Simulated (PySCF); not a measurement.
Gas-phase reaction: 3 SnH₄ + 6 C₄H₆ (butadiene) ⇌ 3 Sn(CH₃)₄ + 2 C₆H₆

Energies from PySCF, thermal terms from the rigid-rotor harmonic-oscillator model, ideal gas at 1 bar. † marks an energy on the PBE0/def2-TZVP geometry and frequencies. MP2 freezes the core. All species are closed-shell singlets. Sn: scalar-relativistic def2 core potential, no spin-orbit coupling. MP2 isn't extrapolated to the basis-set limit.

PBE0/def2-SVP† gives ΔH°(298 K) = -1027 kJ.

Q: What do HF/def2-TZVP†, MP2/def2-SVP†, LDA/def2-TZVP† give?

A: HF/def2-TZVP†: -797 kJ; MP2/def2-SVP†: -1049 kJ; LDA/def2-TZVP†: -1120 kJ. For scale, ΔH°(298 K) is -1027 kJ at this level, -1032 kJ at ωB97M-V/def2-TZVP†, and runs from -1192 to -508 kJ over the 16 levels computed.
